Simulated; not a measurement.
# What BeBrF (built on the sites of a database entry of BaBrF) distorts into, part 2 of 3

Wanted: the energy along a soft mode of BeBrF (built on the sites of a database entry of BaBrF) and the structure at the end.

DFT PBEsol, scalar-relativistic, plane waves, PAW.

So far, highest frequency on the path or at a solved wavevector (cm⁻¹): step 2 (phonons on a q mesh) 638. Also lowest frequency on the path (cm⁻¹): step 2 -348.

The structure was built from a prototype and need not be the compound's stable phase.

## Step 4: The mode frozen in, largest atomic shift 0.6 Å

The atoms are moved along the unstable eigenvector, the largest shift by 0.6 Å, with the cell fixed.

input.yaml

```yaml
crystal:
  lattice:
    - [3.2443410384, 0.0, 0.0]
    - [0.0, 3.2443410384, 0.0]
    - [0.0, 0.0, 8.2784535916]
  atoms:
    - { symbol: Be, position: [0.346333494, -0.1029001811, 0.1226424927] }
    - { symbol: Be, position: [0.153666506, 0.6029001811, 0.8773575073] }
    - { symbol: Br, position: [0.4910610355, -0.0059858267, 0.7050946705] }
    - { symbol: Br, position: [0.0089389645, 0.5059858267, 0.2949053295] }
    - { symbol: F, position: [0.015460864, -0.0103531065, 0.0] }
    - { symbol: F, position: [0.484539136, 0.5103531065, 0.0] }
kpoints:
  mp_grid: { grid: [8, 8, 4] }
hamiltonian:
  xc: pbesol
scf:
  occupations: { method: gaussian, width: 0.02 }
output:
  forces: true
  stress: true
  eigenvalues: true
```

The run is started by

```console
> dft run input.yaml --threads 8 --pin off --max-ram 14336MiB --backend cpu --events-out ev --progress --plain --runs-dir out
```

Numbers of over 12 decimals in the logs are rounded to 6 here.

What it wrote:

```text
[...]
Crystal: 6 atoms, lattice volume = 87.137 Å³
Basis set: ecut = 420 eV, 1707 PW (Γ), exchange–correlation on 48×48×120 points (8 copies of the dense FFT grid, shifted against one another)
Bands: 22, of which v1, the nominal top of the filled ones, is band 16 counted from 1 (15 counted from 0)
Symmetry: 2 space group operations
[...]
k-points: 132 of 256
[...]
k-point 0: bands = [... 12 lower, 4.4234, 4.5385, 4.8396, 4.8418, 8.0458, 8.1612, 11.1756, 11.7966, ... 1 higher]
  k-point 1: bands = [... 12 lower, 4.3840, 4.5533, 4.7537, 4.9266, 8.0719, 8.3454, 11.1106, 11.5798, ... 1 higher]
  k-point 2: bands = [... 12 lower, 4.3520, 4.5681, 4.7160, 4.9632, 8.0888, 8.5486, 11.0788, 11.2674, ... 1 higher]
  k-point 131: bands = [... 12 lower, 1.6153, 1.9170, 3.6283, 3.7108, 6.9189, 7.2764, 11.7429, 11.9715, ... 1 higher]
[key lines of the parts left out:]
SCF converged after 7 iterations
Free energy (F): -7257.880355 eV
Fermi energy:    6.143045 eV
P = ⅓ Tr σ = 9.4971 GPa (94.971 kbar)
```

The job ended after 1.2 s (8 threads of AMD EPYC 9R14 (Zen 4), shared host; peak memory 0.59 GiB).

Numbers from this step:

| Quantity | Value |
| --- | --- |
| pressure | 9.497 GPa |
| gap on the k-mesh | 1.552 eV |
| energy from the undistorted cell | -119.0 meV/atom |

The energy, extrapolated to zero smearing, is -118.99 meV/atom against the undistorted cell.

The run ends at a pressure of 9.50 GPa, with forces up to 1.6 eV/Å.

## Step 5: Energy along the mode, all amplitudes (two of the runs are shown above)

An imaginary frequency means negative curvature, so the energy should fall and then rise again as anharmonic terms take over.

Numbers from this step:

```
depth at the lowest point sampled  : 119.0 meV/atom
largest atomic shift at that point : 0.6 Å
```

Energy from the parent against largest atomic shift:

| largest atomic shift (Å) | energy from the parent (meV/atom) |
| --- | --- |
| 0.000 | 0 |
| 0.040 | -0.991 |
| 0.080 | -3.94 |
| 0.140 | -11.8 |
| 0.220 | -28.0 |
| 0.320 | -54.3 |
| 0.450 | -90.8 |
| 0.600 | -119 |

Displacement at unit largest shift by atom:

| atom | x (Å) | y (Å) | z (Å) | size |
| --- | --- | --- | --- | --- |
| Be1 | -0.831 | -0.556 | 0.000 | 1.000 |
| Be2 | 0.831 | 0.556 | 0.000 | 1.000 |
| Br3 | -0.048 | -0.032 | 0.000 | 0.058 |
| Br4 | 0.048 | 0.032 | 0.000 | 0.058 |
| F5 | 0.084 | -0.056 | 0.000 | 0.101 |
| F6 | -0.084 | 0.056 | 0.000 | 0.101 |

The lowest of the steps tried is the last one, at 0.6 Å, 119 meV/atom below the parent; the bottom of the well need not coincide with a step.

## Step 6: Relaxing from the distorted cell

Starting from the lowest point found, all atoms and the cell are let go, so that strain and other modes of the same symmetry can join in.

Changes to input.yaml since step 4:

```diff
@@ -17,3 +17,3 @@
 scf:
-  occupations: { method: gaussian, width: 0.02 }
+  occupations: { method: fixed }
 output:
@@ -22 +22,6 @@
   eigenvalues: true
+relax:
+  adjacent_minimum: "off"
+  f_tol: 0.002
+  max_steps: 120
+  cell: { stress_tol: 0.03 }
```

What it wrote:

```text
[...]
Crystal: 6 atoms, lattice volume = 87.137 Å³
Basis set: ecut = 420 eV, 1707 PW (Γ), exchange–correlation on 48×48×120 points (8 copies of the dense FFT grid, shifted against one another)
Bands: 22, of which v1, the nominal top of the filled ones, is band 16 counted from 1 (15 counted from 0)
Symmetry: 2 space group operations
[...]
k-points: 132 of 256
[...]
SCF iter   1: F=—  HF=-7257.930026 eV  |F-HF|=—  |Δ(HF+E_count)|=         —  Δρ=1.25e-2  dr2=1.80e-1  ethr=1.77e-3  ⟨swp⟩=6.4  Hψ=14863  notcnv=0  defer=528
[...]
SCF iter   7: F=-7257.880355 eV  HF=-7257.880355 eV  |F-HF|=8.75e-9  |Δ(HF+E_count)|=   1.96e-7  Δρ=3.01e-6  dr2=9.11e-9  ethr=3.13e-10  ⟨swp⟩=12.8  Hψ=18421  notcnv=0
SCF 1 converged in 7 iterations: F = -7257.880355 eV  dr2 = 9.11e-9
[...]
relax step   1: F+E_penalty+E_count = -7257.88035472 eV  Δ(F+E_penalty+E_count) = +0.000e0 eV  max|allowed force component| = 1.500e0 eV/Å  Δτ_max = 0.0000 Å  P = +9.497 GPa  Ω = 87.137 Å³  (7 SCF iters, dr2 threshold 1.00e-7 eV, accepted)
Crystal: 6 atoms, lattice volume = 93.976 Å³
Basis set: ecut = 420 eV, 1835 PW (Γ), exchange–correlation on 48×48×120 points (8 copies of the dense FFT grid, shifted against one another)
[...]
iter 1 solved again at ethr=1.38e-4 eV; its pass at ethr=3.10e-3 eV (dr2=4.41e-2 eV) is discarded
[...]
SCF iter   7: F=-7258.454983 eV  HF=-7258.454983 eV  |F-HF|=5.12e-9  |Δ(HF+E_count)|=   1.63e-7  Δρ=4.79e-6  dr2=2.99e-8  ethr=1.87e-9  ⟨swp⟩=12.2  Hψ=17500  notcnv=0
SCF 2 converged in 7 iterations: F = -7258.454983 eV  dr2 = 2.99e-8
[...]
relax step   2: F+E_penalty+E_count = -7258.45498257 eV  Δ(F+E_penalty+E_count) = -5.746e-1 eV  max|allowed force component| = 8.503e-1 eV/Å  Δτ_max = 0.0925 Å  P = +2.966 GPa  Ω = 93.976 Å³  energy of the carried Pulay correction = -1.176e-2 eV  (7 SCF iters, dr2 threshold 6.00e-7 eV, accepted)
Crystal: 6 atoms, lattice volume = 99.545 Å³
Basis set: ecut = 420 eV, 1951 PW (Γ), exchange–correlation on 48×48×120 points (8 copies of the dense FFT grid, shifted against one another)
[...]
SCF iter   7: F=-7259.017455 eV  HF=-7259.017455 eV  |F-HF|=1.64e-8  |Δ(HF+E_count)|=   3.90e-7  Δρ=7.93e-6  dr2=5.44e-8  ethr=1.87e-9  ⟨swp⟩=12.3  Hψ=18875  notcnv=0
SCF 3 converged in 7 iterations: F = -7259.017455 eV  dr2 = 5.44e-8
[...]
relax step   3: F+E_penalty+E_count = -7259.01745520 eV  Δ(F+E_penalty+E_count) = -5.625e-1 eV  max|allowed force component| = 6.441e-1 eV/Å  Δτ_max = 0.1627 Å  P = -0.069 GPa  Ω = 99.545 Å³  energy of the carried Pulay correction = -2.069e-2 eV  (7 SCF iters, dr2 threshold 6.00e-7 eV, accepted)
[... from here on, the SCF cycles and remarks between the steps are left out ...]
relax step   4: F+E_penalty+E_count = -7259.58251752 eV  Δ(F+E_penalty+E_count) = -5.651e-1 eV  max|allowed force component| = 1.136e0 eV/Å  Δτ_max = 0.1845 Å  P = -2.045 GPa  Ω = 103.425 Å³  energy of the carried Pulay correction = -2.661e-2 eV  (7 SCF iters, dr2 threshold 6.00e-7 eV, accepted)
relax step   5: F+E_penalty+E_count = -7259.97839375 eV  Δ(F+E_penalty+E_count) = -3.959e-1 eV  max|allowed force component| = 1.173e0 eV/Å  Δτ_max = 0.1981 Å  P = -2.218 GPa  Ω = 104.254 Å³  energy of the carried Pulay correction = -2.785e-2 eV  (7 SCF iters, dr2 threshold 6.00e-7 eV, accepted)
relax step   6: F+E_penalty+E_count = -7260.22562865 eV  Δ(F+E_penalty+E_count) = -2.472e-1 eV  max|allowed force component| = 2.710e-1 eV/Å  Δτ_max = 0.2000 Å  P = +0.301 GPa  Ω = 102.296 Å³  energy of the carried Pulay correction = -2.492e-2 eV  (7 SCF iters, dr2 threshold 6.00e-7 eV, accepted)
relax step   7: F+E_penalty+E_count = -7260.31774916 eV  Δ(F+E_penalty+E_count) = -9.212e-2 eV  max|allowed force component| = 1.779e-1 eV/Å  Δτ_max = 0.2000 Å  P = -0.321 GPa  Ω = 104.576 Å³  energy of the carried Pulay correction = -2.832e-2 eV  (7 SCF iters, dr2 threshold 6.00e-7 eV, accepted)
relax step   8: F+E_penalty+E_count = -7260.37346144 eV  Δ(F+E_penalty+E_count) = -5.571e-2 eV  max|allowed force component| = 3.746e-1 eV/Å  Δτ_max = 0.1923 Å  P = -1.058 GPa  Ω = 103.774 Å³  energy of the carried Pulay correction = -2.714e-2 eV  (7 SCF iters, dr2 threshold 6.00e-7 eV, accepted)
relax step   9: F+E_penalty+E_count = -7260.42311106 eV  Δ(F+E_penalty+E_count) = -4.965e-2 eV  max|allowed force component| = 3.731e-1 eV/Å  Δτ_max = 0.1950 Å  P = -0.430 GPa  Ω = 104.860 Å³  energy of the carried Pulay correction = -2.874e-2 eV  (7 SCF iters, dr2 threshold 6.00e-7 eV, accepted)
relax step  10: F+E_penalty+E_count = -7260.49077418 eV  Δ(F+E_penalty+E_count) = -6.766e-2 eV  max|allowed force component| = 9.037e-2 eV/Å  Δτ_max = 0.1314 Å  P = -0.126 GPa  Ω = 104.329 Å³  energy of the carried Pulay correction = -2.796e-2 eV  (7 SCF iters, dr2 threshold 6.00e-7 eV, accepted)
relax step  11: F+E_penalty+E_count = -7260.49439746 eV  Δ(F+E_penalty+E_count) = -3.623e-3 eV  max|allowed force component| = 6.005e-2 eV/Å  Δτ_max = 0.1167 Å  P = -0.126 GPa  Ω = 105.091 Å³  energy of the carried Pulay correction = -2.908e-2 eV  (7 SCF iters, dr2 threshold 6.00e-7 eV, accepted)
relax step  12: F+E_penalty+E_count = -7260.49254959 eV  Δ(F+E_penalty+E_count) = +1.848e-3 eV  max|allowed force component| = 1.571e-1 eV/Å  Δτ_max = 0.0213 Å  P = +0.118 GPa  Ω = 104.803 Å³  energy of the carried Pulay correction = -2.866e-2 eV  (5 SCF iters, dr2 threshold 3.70e-7 eV, rejected (line search))
relax step  13: F+E_penalty+E_count = -7260.49573691 eV  Δ(F+E_penalty+E_count) = -1.339e-3 eV  max|allowed force component| = 1.034e-2 eV/Å  Δτ_max = 0.0086 Å  P = +0.049 GPa  Ω = 104.960 Å³  energy of the carried Pulay correction = -2.889e-2 eV  (9 SCF iters, accepted)
relax step  14: F+E_penalty+E_count = -7260.49589055 eV  Δ(F+E_penalty+E_count) = -1.536e-4 eV  max|allowed force component| = 1.261e-3 eV/Å  Δτ_max = 0.0111 Å  P = +0.024 GPa  Ω = 105.017 Å³  energy of the carried Pulay correction = -2.897e-2 eV  (5 SCF iters, dr2 threshold 4.43e-8 eV, accepted)
relax step  15: F+E_penalty+E_count = -7260.49584197 eV  Δ(F+E_penalty+E_count) = +4.858e-5 eV  max|allowed force component| = 1.625e-3 eV/Å  Δτ_max = 0.0091 Å  P = +0.006 GPa  Ω = 105.085 Å³  energy of the carried Pulay correction = -2.908e-2 eV  (6 SCF iters, dr2 threshold 4.37e-9 eV, accepted)
[...]
relax step  39: F+E_penalty+E_count = -7261.13774435 eV  Δ(F+E_penalty+E_count) = +2.423e-4 eV  max|allowed force component| = 2.384e-3 eV/Å  Δτ_max = 0.0026 Å  P = +0.000 GPa  Ω = 138.306 Å³  energy of the carried Pulay correction = -7.606e-3 eV  (6 SCF iters, dr2 threshold 3.04e-9 eV, accepted)
relax step  40: F+E_penalty+E_count = -7261.13771431 eV  Δ(F+E_penalty+E_count) = +3.004e-5 eV  max|allowed force component| = 1.197e-3 eV/Å  Δτ_max = 0.0028 Å  P = -0.001 GPa  Ω = 138.339 Å³  energy of the carried Pulay correction = -7.662e-3 eV  (7 SCF iters, dr2 threshold 3.55e-10 eV, accepted)
relax step  41: F+E_penalty+E_count = -7261.14708625 eV  Δ(F+E_penalty+E_count) = -9.372e-3 eV  max|allowed force component| = 3.088e-3 eV/Å  Δτ_max = 0.0000 Å  P = +0.039 GPa  Ω = 138.339 Å³  stress off target by 1.35e-1 GPa  SCF on the basis re-selected at this cell (its energy is not comparable with the rows above)  (7 SCF iters)
relax step  42: F+E_penalty+E_count = -7261.14688645 eV  Δ(F+E_penalty+E_count) = +1.998e-4 eV  max|allowed force component| = 8.280e-3 eV/Å  Δτ_max = 0.0090 Å  P = +0.019 GPa  Ω = 139.218 Å³  energy of the carried Pulay correction = -9.912e-4 eV  (6 SCF iters, dr2 threshold 4.56e-8 eV, accepted)
relax step  43: F+E_penalty+E_count = -7261.13833098 eV  Δ(F+E_penalty+E_count) = +8.555e-3 eV  max|allowed force component| = 2.019e-1 eV/Å  Δτ_max = 0.0267 Å  P = +0.139 GPa  Ω = 140.344 Å³  energy of the carried Pulay correction = -2.359e-3 eV  (7 SCF iters, dr2 threshold 5.74e-9 eV, rejected (line search))
relax step  44: F+E_penalty+E_count = -7261.14647465 eV  Δ(F+E_penalty+E_count) = +4.118e-4 eV  max|allowed force component| = 4.006e-3 eV/Å  Δτ_max = 0.0031 Å  P = +0.013 GPa  Ω = 139.713 Å³  energy of the carried Pulay correction = -1.580e-3 eV  (9 SCF iters, accepted)
relax step  45: F+E_penalty+E_count = -7261.14541822 eV  Δ(F+E_penalty+E_count) = +1.056e-3 eV  max|allowed force component| = 4.131e-2 eV/Å  Δτ_max = 0.0070 Å  P = +0.032 GPa  Ω = 140.583 Å³  energy of the carried Pulay correction = -2.657e-3 eV  (6 SCF iters, dr2 threshold 3.04e-9 eV, accepted)
relax step  46: F+E_penalty+E_count = -7261.14558067 eV  Δ(F+E_penalty+E_count) = -1.625e-4 eV  max|allowed force component| = 2.601e-3 eV/Å  Δτ_max = 0.0021 Å  P = +0.005 GPa  Ω = 140.538 Å³  energy of the carried Pulay correction = -2.602e-3 eV  (4 SCF iters, dr2 threshold 1.07e-7 eV, accepted)
relax step  47: F+E_penalty+E_count = -7261.14549517 eV  Δ(F+E_penalty+E_count) = +8.550e-5 eV  max|allowed force component| = 3.088e-4 eV/Å  Δτ_max = 0.0011 Å  P = +0.001 GPa  Ω = 140.608 Å³  energy of the carried Pulay correction = -2.689e-3 eV  (6 SCF iters, dr2 threshold 4.23e-10 eV, accepted)
relax step  48: F+E_penalty+E_count = -7261.14862879 eV  Δ(F+E_penalty+E_count) = -3.134e-3 eV  max|allowed force component| = 5.478e-4 eV/Å  Δτ_max = 0.0000 Å  P = +0.015 GPa  Ω = 140.608 Å³  stress off target by 5.77e-2 GPa  SCF on the basis re-selected at this cell (its energy is not comparable with the rows above)  (6 SCF iters)
relax step  49: F+E_penalty+E_count = -7261.14859393 eV  Δ(F+E_penalty+E_count) = +3.486e-5 eV  max|allowed force component| = 1.383e-3 eV/Å  Δτ_max = 0.0080 Å  P = +0.011 GPa  Ω = 140.843 Å³  energy of the carried Pulay correction = -2.602e-4 eV  (6 SCF iters, dr2 threshold 8.33e-9 eV, accepted)
relax step  50: F+E_penalty+E_count = -7261.14893612 eV  Δ(F+E_penalty+E_count) = -3.422e-4 eV  max|allowed force component| = 1.406e-3 eV/Å  Δτ_max = 0.0000 Å  P = +0.012 GPa  Ω = 140.843 Å³  stress off target by 4.05e-2 GPa  SCF on the basis re-selected at this cell (its energy is not comparable with the rows above)  (6 SCF iters)
relax step  51: F+E_penalty+E_count = -7261.14711381 eV  Δ(F+E_penalty+E_count) = +1.822e-3 eV  max|allowed force component| = 1.275e-1 eV/Å  Δτ_max = 0.0151 Å  P = -0.082 GPa  Ω = 141.451 Å³  energy of the carried Pulay correction = -6.781e-4 eV  (7 SCF iters, dr2 threshold 4.10e-9 eV, rejected (line search))
relax step  52: F+E_penalty+E_count = -7261.14879621 eV  Δ(F+E_penalty+E_count) = +1.399e-4 eV  max|allowed force component| = 4.251e-4 eV/Å  Δτ_max = 0.0054 Å  P = +0.007 GPa  Ω = 141.092 Å³  energy of the carried Pulay correction = -2.756e-4 eV  (8 SCF iters, accepted)
relax step  53: F+E_penalty+E_count = -7261.14907752 eV  Δ(F+E_penalty+E_count) = -2.813e-4 eV  max|allowed force component| = 5.551e-4 eV/Å  Δτ_max = 0.0000 Å  P = +0.008 GPa  Ω = 141.092 Å³  stress off target by 3.27e-2 GPa  SCF on the basis re-selected at this cell (its energy is not comparable with the rows above)  (5 SCF iters)
relax step  54: F+E_penalty+E_count = -7261.14848675 eV  Δ(F+E_penalty+E_count) = +5.908e-4 eV  max|allowed force component| = 6.990e-2 eV/Å  Δτ_max = 0.0072 Å  P = -0.081 GPa  Ω = 141.490 Å³  energy of the carried Pulay correction = -4.540e-4 eV  (7 SCF iters, dr2 threshold 2.67e-9 eV, rejected (line search))
relax step  55: F+E_penalty+E_count = -7261.14904449 eV  Δ(F+E_penalty+E_count) = +3.303e-5 eV  max|allowed force component| = 5.871e-4 eV/Å  Δτ_max = 0.0052 Å  P = +0.004 GPa  Ω = 141.205 Å³  energy of the carried Pulay correction = -1.252e-4 eV  (8 SCF iters, accepted)
[...]
SCF iter   5: F=-7261.149189 eV  HF=-7261.149189 eV  |F-HF|=8.19e-12  |Δ(HF+E_count)|=  5.46e-12  Δρ=1.32e-7  dr2=1.09e-11  ethr=1.00e-12  ⟨swp⟩=15.0  Hψ=21618  notcnv=0
SCF 56 converged in 5 iterations: F = -7261.149189 eV  dr2 = 1.09e-11
relax step  56: F+E_penalty+E_count = -7261.14918869 eV  Δ(F+E_penalty+E_count) = -1.442e-4 eV  max|allowed force component| = 6.174e-4 eV/Å  Δτ_max = 0.0000 Å  P = +0.005 GPa  Ω = 141.205 Å³  stress off target by 2.51e-2 GPa  SCF on the basis re-selected at this cell (its energy is not comparable with the rows above)  (5 SCF iters)
[...]
SCF converged after 5 iterations
Free energy (F): -7261.149189 eV
[...]
Internal energy: -7261.149189 eV  (E = F + TS)
E sigma→0 (E₀):  -7261.149189 eV
Fermi energy:    -0.830568 eV
[...]
--- Forces (eV/Å), atoms counted from 1 ---
  atom   1  Be     0.00020944     0.00010118     0.00022823
  atom   2  Be    -0.00020944    -0.00010118    -0.00022823
  atom   3  Br     0.00058424     0.00004203    -0.00010716
  atom   4  Br    -0.00058424    -0.00004203     0.00010716
  atom   5  F      0.00015359    -0.00002928     0.00061739
  atom   6  F     -0.00015359     0.00002928    -0.00061739
  max |Σ_I F_I| component: 0.00e0 eV/Å
--- Stress (GPa, compression-positive) ---
        0.021730       0.000219       0.010672
        0.000219       0.001753      -0.001360
        0.010681      -0.001360      -0.009110
  P = ⅓ Tr σ = 0.0048 GPa (0.048 kbar)
--- Band table (eV; the first three rows and the last of 132) ---
  k-point 0: bands = [... 12 lower, -1.5235, -1.4991, -1.4632, -1.2179, 4.6799, 5.7580, 5.9108, 6.8285, ... 2 higher]
  k-point 1: bands = [... 12 lower, -1.6332, -1.4724, -1.3889, -1.2084, 4.9098, 5.6826, 6.0041, 6.9104, ... 2 higher]
  k-point 2: bands = [... 12 lower, -1.6786, -1.4810, -1.3402, -1.1995, 5.2485, 5.5286, 6.1692, 6.8870, ... 2 higher]
  k-point 131: bands = [... 12 lower, -2.1193, -1.7166, -1.0970, -1.0165, 5.7021, 6.3324, 7.3816, 7.6379, ... 2 higher]
--- Relaxed structure (48 steps of the walk, 44 accepted, 8 SCFs on fresh bases) ---
  F+E_penalty+E_count = -7261.14918869 eV   max|allowed force component| = 6.174e-4 eV/Å   (the final SCF, on the basis selected at the relaxed cell)
  cell:  # Å, volume = 141.2048 Å³
    - [5.027285, -6.013712868902331e-5, 0.089440]
    - [-6.013712868902331e-5, 3.455050, -0.00894343]
    - [0.228222, -0.022821, 8.133578]
  atoms:
    - { symbol: Be, position: [0.147177, -0.248457, 0.122235] }
    - { symbol: Be, position: [0.352823, 0.748457, 0.877765] }
    - { symbol: Br, position: [0.473214, 0.246577, 0.729575] }
    - { symbol: Br, position: [0.026786, 0.253423, 0.270425] }
    - { symbol: F, position: [0.051514, -0.250765, -0.059303] }
    - { symbol: F, position: [0.448486, 0.750765, 0.059303] }
```

Wall time 87 s (8 threads); peak memory 0.82 GiB; 11 min of CPU time.

Relaxation path (22 of 56):

| step | energy less that of the first step (eV) | largest force component (eV/Å) | pressure (GPa) | volume (Å³) |
| --- | --- | --- | --- | --- |
| 1 | 0.0000 | 1.4996 | 9.50 | 87.14 |
| 4 | -1.7022 | 1.1364 | -2.04 | 103.43 |
| 6 | -2.3453 | 0.2710 | 0.30 | 102.30 |
| 9 | -2.5428 | 0.3731 | -0.43 | 104.86 |
| 11 | -2.6140 | 0.0601 | -0.13 | 105.09 |
| 14 | -2.6155 | 0.0013 | 0.02 | 105.02 |
| 17 | -2.6154 | 0.0028 | 0.00 | 105.17 |
| 19 | -2.6154 | 0.0003 | 0.00 | 105.17 |
| 22 | -3.0913 | 0.1008 | 0.38 | 119.79 |
| 25 | -3.1217 | 0.0166 | -0.01 | 120.88 |
| 27 | -3.1219 | 0.0018 | -0.01 | 120.83 |
| 30 | -3.2327 | 0.0351 | 0.04 | 129.99 |
| 32 | -3.2263 | 0.0130 | 0.01 | 132.78 |
| 35* | -3.2590 | 0.0050 | 0.14 | 132.77 |
| 38 | -3.2576 | 0.0046 | 0.01 | 138.14 |
| 40 | -3.2574 | 0.0012 | 0.00 | 138.34 |
| 43 | -3.2580 | 0.2019 | 0.14 | 140.34 |
| 46 | -3.2652 | 0.0026 | 0.00 | 140.54 |
| 48* | -3.2683 | 0.0005 | 0.01 | 140.61 |
| 51 | -3.2668 | 0.1275 | -0.08 | 141.45 |
| 53* | -3.2687 | 0.0006 | 0.01 | 141.09 |
| 56* | -3.2688 | 0.0006 | 0.00 | 141.20 |

Relaxation steps marked * repeat the geometry before them on a plane-wave basis chosen anew for their cell, so energy and pressure can jump there. Other such steps can lie between the rows shown. Relaxation steps 12, 43, 51, 54 were tried and not accepted.

The run keeps the 2 symmetry operations that it works with, so distortions that break them were not tested.

| cell as run | before | after | change |
| --- | --- | --- | --- |
| a (Å) | 3.244 | 5.028 | +55.0 % |
| b (Å) | 3.244 | 3.455 | +6.5 % |
| c (Å) | 8.278 | 8.137 | -1.7 % |
| α (°) | 90.00 | 90.31 | +0.3 % |
| β (°) | 90.00 | 87.37 | -2.9 % |
| volume (Å³/atom) | 14.52 | 23.53 | +62.0 % |

The atoms that moved most (Å, as changes of fractional coordinates times the final cell):

| atom | dx | dy | dz | length |
| --- | --- | --- | --- | --- |
| Be2 | 1.001 | 0.503 | 0.020 | 1.121 |
| Be1 | -1.001 | -0.503 | -0.020 | 1.121 |
| F5 | 0.168 | -0.829 | -0.477 | 0.971 |
| F6 | -0.168 | 0.829 | 0.477 | 0.971 |
| Br4 | 0.084 | -0.872 | -0.195 | 0.898 |
| Br3 | -0.084 | 0.872 | 0.195 | 0.898 |

Numbers from this step:

| Quantity | Value |
| --- | --- |
| pressure | 0.004791 GPa |
| gap on the k-mesh | 5.511 eV |
| volume per atom | 23.53 Å³ |

The distorted start has space group P-1; the relaxation ends in P-1.

(Continued in part 3 of 3.)

[Logs are printed without paths, hosts, clocks, repeated set-up lines and the standing remarks that a program may print on its own settings, such as how far it seeks lower states.]

[Hosts, paths, dates, database ids (printed as entryN), source tags and the programs' standing remarks are cut or masked in the printed files.]
